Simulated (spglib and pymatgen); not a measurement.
Total pair distribution g(r) of the ideal crystal, all pairs weighted alike, broadened by a Gaussian of σ = 0.08 Å:

```tsv
r (Å)	g(r)
1.9	0.00
2.0	0.02
2.1	0.11
2.2	0.14
2.3	0.82
2.4	3.22
2.5	4.20
2.6	3.34
2.7	2.20
2.8	0.86
2.9	0.66
3.0	0.92
3.1	0.94
3.2	1.13
3.3	0.71
3.4	0.26
3.5	0.07
3.6	0.01
3.7	0.00
3.8	0.04
3.9	0.35
4.0	1.15
4.1	1.97
4.2	2.27
4.3	1.66
4.4	0.74
4.5	0.70
4.6	0.80
4.7	1.01
4.8	1.70
4.9	1.78
5.0	1.40
5.1	1.18
5.2	1.15
5.3	0.55
5.4	0.29
5.5	0.62
5.6	0.99
5.7	0.79
5.8	0.51
5.9	0.60
6.0	0.81
```

Q: Pick the candidate that matches the pair distribution.
A. Sm3FeO6, Cmc2₁ (No. 36), a = 9.0676 Å, b = 11.3705 Å, c = 5.5505 Å, α = β = γ = 90.00°
B. Cr2FeS4, C2/m (No. 12), a = 11.9323 Å, b = 3.1843 Å, c = 5.6735 Å, α = γ = 90.00°, β = 114.97°
C. Sm2Cr2Fe15, R-3m, hexagonal axes (No. 166), a = b = 8.4227 Å, c = 12.4862 Å, α = β = 90.00°, γ = 120.00°
D. Sm(FeP3)4, Im-3 (No. 204), a = b = c = 7.7957 Å, α = β = γ = 90.00°

A: C, Sm2Cr2Fe15, R-3m, hexagonal axes (No. 166), a = b = 8.4227 Å, c = 12.4862 Å, α = β = 90.00°, γ = 120.00°

Other candidates: Sm3FeO6, DFT-relaxed, Materials Project mp-1105484; Sm(FeP3)4, DFT-relaxed, Materials Project mp-1105927; Cr2FeS4, DFT-relaxed, Materials Project mp-1078247.

The structure is the DFT-relaxed one (GGA, GGA+U or r2SCAN) of Materials Project entry mp-3890. Worked out with spglib and pymatgen to 0.01 Å.
